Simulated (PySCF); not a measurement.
Gas-phase reaction: 3 InCH₃ + 3 CH₄ ⇌ 2 In(CH₃)₃ + InH₃

Computed with PySCF and rigid-rotor harmonic-oscillator thermochemistry at 1 bar. † marks an energy on the PBE0/def2-TZVP geometry and frequencies; other levels use their own. CCSD(T) freezes the core. All species are closed-shell singlets. B3LYP is the form with VWN-RPA correlation. In: scalar-relativistic def2 core potential, no spin-orbit coupling. InCH₃, InH₃: computed as isolated molecules; such fragments, hydroxides, amides, oligomers or adducts are transient or little studied in the gas. CCSD(T) isn't extrapolated to the basis-set limit.

| level | ΔH°(298 K), kJ |
|---|---|
| B3LYP/def2-TZVP† | … |
| CCSD(T)/def2-SVP† | 128 |
| M06-2X/def2-TZVP† | 103 |
| PBE/def2-SVP | 135 |
| PBE/def2-TZVP† | 127 |
| PBE0/def2-TZVP | … |
| LDA/def2-TZVP† | 14 |
| ωB97M-V/def2-TZVP† | … |
| ωB97X-V/def2-TZVP† | … |

### Question
Some entries are withheld; supply them.

### Answer

- B3LYP/def2-TZVP†, ΔH°(298 K), kJ: 181
- PBE0/def2-TZVP, ΔH°(298 K), kJ: 101
- ωB97M-V/def2-TZVP†, ΔH°(298 K), kJ: 72
- ωB97X-V/def2-TZVP†, ΔH°(298 K), kJ: 53
